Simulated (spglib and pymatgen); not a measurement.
Sb3ClO4: monoclinic, a = 9.7448 Å, b = 5.3273 Å, c = 5.6208 Å, α = 90.00°, β = 94.99°, γ = 90.00°.

Q: Compute d for (3 2 -1) and (-1 2 0) and their interplanar angle.

A: d(3 2 -1) = 1.966 Å, d(-1 2 0) = 2.569 Å, angle between normals 56.0°; both lie in the zone [218].

Q: Give the spacings of the planes (1 -2 1) and (2 1 -2) and the angle between them.

A: d(1 -2 1) = 2.315 Å, d(2 1 -2) = 2.280 Å, angle between normals 126.6°; both lie in the zone [345].

Q: Give the spacings of the planes (3 3 -2) and (322) and the angle between them.

A: d(3 3 -2) = 1.385 Å, d(322) = 1.615 Å, angle between normals 66.3°; both lie in the zone [10 -12 -3].

The structure is the DFT-relaxed one (GGA, GGA+U or r2SCAN) of Materials Project entry mp-29591. Worked out with spglib and pymatgen to 0.01 Å.
